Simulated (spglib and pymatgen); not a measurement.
A powder of Cu(RhSe2)2 is cubic.

Simulated powder pattern, Cu Kα1, λ = 1.54056 Å (kinematic, ideal powder, no thermal factors, no anomalous dispersion; the 18 strongest lines at most, above 1 %, up to 2θ = 90°):

```tsv
2θ (°)	I/Imax (%)
14.88	33
24.41	12
28.71	61
30.02	8.3
34.80	87
42.97	4.0
45.71	38
50.03	100
52.50	7.0
58.71	7.7
62.39	19
64.53	6.2
68.03	2.8
70.09	11
73.46	15
80.69	9.2
83.92	24
85.85	3.0
```

Q: Index the lines and give the lattice centring and cell parameters.

A: With 1/d² = (h² + k² + l²)/a², the values of sin²θ stand in the ratios 3 : 8 : 11 : 12 : 16 : 24 : 27 : 32 : 35 : 43 : 48 : 51 : 56 : 59 : 64 : 75 : 80 : 83. Centring F, a = 10.304 Å, b = 10.304 Å, c = 10.304 Å, α = 90.00°, β = 90.00°, γ = 90.00°. Lines: 14.88° (111), 24.41° (220), 28.71° (311), 30.02° (222), 34.80° (400), 42.97° (422), 45.71° (511)+(333), 50.03° (440), 52.50° (531), 58.71° (533), 62.39° (444), 64.53° (551)+(711), 68.03° (642), 70.09° (553)+(731), 73.46° (800), 80.69° (751)+(555), 83.92° (840), 85.85° (911)+(753). The structure behind the pattern has space group Fd-3m, origin choice 1 (No. 227); the lines alone need not fix it.

The structure is the DFT-relaxed one (GGA, GGA+U or r2SCAN) of Materials Project entry mp-15614. Analysis: spglib and pymatgen, 0.01 Å.
